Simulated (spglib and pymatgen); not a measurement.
Ho2SiSeO4 in Pbcm

Space group Pbcm (No. 57); a = 6.0420 Å, b = 6.9509 Å, c = 10.8214 Å, α = β = γ = 90.00°

| atom | site | symmetry | x | y | z |
|---|---|---|---|---|---|
| Ho | 4c | 2.. | 0.6094 | 0.2500 | 0.0000 |
| Ho | 4d | ..m | 0.1341 | 0.4723 | 0.2500 |
| Si | 4c | 2.. | 0.1147 | 0.2500 | 0.0000 |
| Se | 4d | ..m | 0.4290 | 0.1319 | 0.2500 |
| O | 8e | 1 | 0.2784 | 0.4322 | 0.0314 |
| O | 8e | 1 | 0.0524 | 0.7406 | 0.1210 |

### Question
Expand the sites to the full conventional cell.

### Answer
32 atoms, in fractional coordinates:

| atom | x | y | z |
|---|---|---|---|
| Ho | 0.3906 | 0.7500 | 0.0000 |
| Ho | 0.3906 | 0.7500 | 0.5000 |
| Ho | 0.6094 | 0.2500 | 0.0000 |
| Ho | 0.6094 | 0.2500 | 0.5000 |
| Ho | 0.1341 | 0.0277 | 0.7500 |
| Ho | 0.1341 | 0.4723 | 0.2500 |
| Ho | 0.8659 | 0.5277 | 0.7500 |
| Ho | 0.8659 | 0.9723 | 0.2500 |
| Si | 0.1147 | 0.2500 | 0.0000 |
| Si | 0.1147 | 0.2500 | 0.5000 |
| Si | 0.8853 | 0.7500 | 0.0000 |
| Si | 0.8853 | 0.7500 | 0.5000 |
| Se | 0.4290 | 0.1319 | 0.2500 |
| Se | 0.4290 | 0.3681 | 0.7500 |
| Se | 0.5710 | 0.6319 | 0.2500 |
| Se | 0.5710 | 0.8681 | 0.7500 |
| O | 0.2784 | 0.0678 | 0.5314 |
| O | 0.2784 | 0.0678 | 0.9686 |
| O | 0.2784 | 0.4322 | 0.0314 |
| O | 0.2784 | 0.4322 | 0.4686 |
| O | 0.7216 | 0.5678 | 0.5314 |
| O | 0.7216 | 0.5678 | 0.9686 |
| O | 0.7216 | 0.9322 | 0.0314 |
| O | 0.7216 | 0.9322 | 0.4686 |
| O | 0.0524 | 0.7406 | 0.1210 |
| O | 0.0524 | 0.7406 | 0.3790 |
| O | 0.0524 | 0.7594 | 0.6210 |
| O | 0.0524 | 0.7594 | 0.8790 |
| O | 0.9476 | 0.2406 | 0.1210 |
| O | 0.9476 | 0.2406 | 0.3790 |
| O | 0.9476 | 0.2594 | 0.6210 |
| O | 0.9476 | 0.2594 | 0.8790 |

Structure: Materials Project mp-18584, relaxed with DFT. By spglib and pymatgen, symprec 0.01 Å.
